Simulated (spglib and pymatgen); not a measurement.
Ba3B3Pb2ClO9: one structure

Space group C222₁ (No. 20); a = 10.5749 Å, b = 14.5636 Å, c = 8.0287 Å, α = β = γ = 90.00°

```tsv
atom	site	symmetry	x	y	z
Ba	4a	2..	0.2340	0.0000	0.0000
Ba	4b	.2.	0.0000	0.6436	0.2500
Ba	4b	.2.	0.0000	0.3505	0.2500
B	4a	2..	0.6247	0.0000	0.0000
B	8c	1	0.2078	0.2162	0.0421
Pb	8c	1	0.1450	0.1215	0.4249
Cl	4b	.2.	0.0000	0.0591	0.7500
O	8c	1	0.1716	0.3122	0.4960
O	8c	1	0.1617	0.6994	0.0115
O	4a	2..	0.4929	0.0000	0.0000
O	8c	1	0.3112	0.0064	0.3479
O	8c	1	0.1310	0.1612	0.1421
```

List the strongest reflections for Fe Kα radiation (λ = 1.93735 Å).

Simulated powder pattern, Fe Kα, λ = 1.93735 Å (kinematic, ideal powder, no thermal factors, no anomalous dispersion; the 30 strongest lines at most, above 1 %, up to 2θ = 90°):

| 2θ (°) | d (Å) | I/Imax (%) | hkl |
|---|---|---|---|
| 19.05 | 5.855 | 46 | (111) |
| 20.69 | 5.394 | 50 | (021) |
| 25.34 | 4.416 | 60 | (201) |
| 29.02 | 3.867 | 87 | (131) |
| 30.86 | 3.641 | 50 | (040) |
| 30.92 | 3.634 | 72 | (112) |
| 32.85 | 3.426 | 75 | (310) |
| 35.27 | 3.197 | 100 | (202) |
| 35.81 | 3.151 | 52 | (311) |
| 37.69 | 2.999 | 24 | (240) |
| 38.08 | 2.969 | 94 | (132) |
| 38.65 | 2.928 | 48 | (222) |
| 39.71 | 2.852 | 60 | (330) |
| 40.34 | 2.809 | 86 | (241) |
| 42.87 | 2.651 | 63 | (151) |
| 44.57 | 2.554 | 20 | (113) |
| 45.36 | 2.512 | 39 | (023) |
| 49.24 | 2.325 | 19 | (332) |
| 50.09 | 2.288 | 27 | (133) |
| 52.05 | 2.208 | 21 | (402) |
| 54.68 | 2.109 | 22 | (313) |
| 57.15 | 2.025 | 30 | (511) |
| 59.43 | 1.954 | 16 | (114) |
| 60.14 | 1.933 | 32 | (262) |
| 61.74 | 1.888 | 50 | (442) |
| 64.04 | 1.827 | 26 | (134) |
| 64.27 | 1.821 | 18 | (423) |
| 64.33 | 1.820 | 28 | (172) |
| 64.43 | 1.817 | 23 | (224) |
| 65.45 | 1.792 | 22 | (370) |

Coordinates from mp-1195317 of the Materials Project (computed, not measured). By spglib and pymatgen, symprec 0.01 Å.
